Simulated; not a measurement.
Species: C$_{2}$H$_{5}$Br$_{2}$Si, net charge -1, singlet state. It need not be the lowest isomer of its formula. Whether it binds its extra electron was not tested at this geometry. 
Geometry from a B3LYP-D3(BJ)/def2-TZVP optimisation:
```xyz
10

Si    -0.2794    -0.8793     0.0830
C     -1.7621    -1.7621     0.1933
C      1.3277    -1.8538     0.1214
Br     0.3716     0.8484     1.7097
Br    -0.1962     0.4080    -1.8351
H     -2.7060    -1.2925    -0.0625
H     -1.8361    -2.5088     0.9826
H      1.3735    -2.5269    -0.7363
H      1.3549    -2.4495     1.0378
H      2.1926    -1.1915     0.1156
```
Charge -1, spin multiplicity 1.

Basis-set convergence of Hartree-Fock and MP2 correlation energies (hartree) with the program. Cores are frozen in the correlated levels unless marked. Spin-orbit coupling is left out. The frozen core is the preceding noble-gas configuration, with the filled d and f shells of earlier blocks. Non-relativistic. This anion needs diffuse functions, which these sets lack.

```
basis       functions        E(HF)  E(corr, MP2)
----------  ---------  -----------  ------------
def2-SVP          135  -5511.72803      -0.62689
def2-TZVPP        270            ?             ?
```

Task: Complete the blanks.

Result: 
- def2-TZVPP, E(HF): -5512.55943
- def2-TZVPP, E(corr, MP2): -0.80906
